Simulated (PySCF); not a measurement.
TaBr2, SMILES [Br][Ta][Br] (connectivity only; charge and spin as stated), neutral, multiplicity 4.

Coordinates come from a B3LYP-D3(BJ)/def2-SVP optimisation. The multiplicity is an assumed one; other spin states were not compared. The def2 effective core potentials stand for the cores of Ta; spin–orbit coupling is left out.

Method: PySCF with r2SCAN/def2-TZVPD.

Isolated molecule, no solvent.

Computed frontier levels, dipole moment and polarisability:
```json
{
  "α spin, highest occupied and lowest empty level": "-5.14 and -3.65 eV",
  "β spin, highest occupied and lowest empty level": "-8.12 and -2.73 eV",
  "dipole_moment": "0.000 e·Å",
  "mean_static_polarisability": "93.3 bohr³ (13.82 Å³)",
  "polarisability_principal_values": "75.9, 75.9, 128.0 bohr³",
  "⟨S²⟩": "3.771 (pure state 3.75)"
}
```
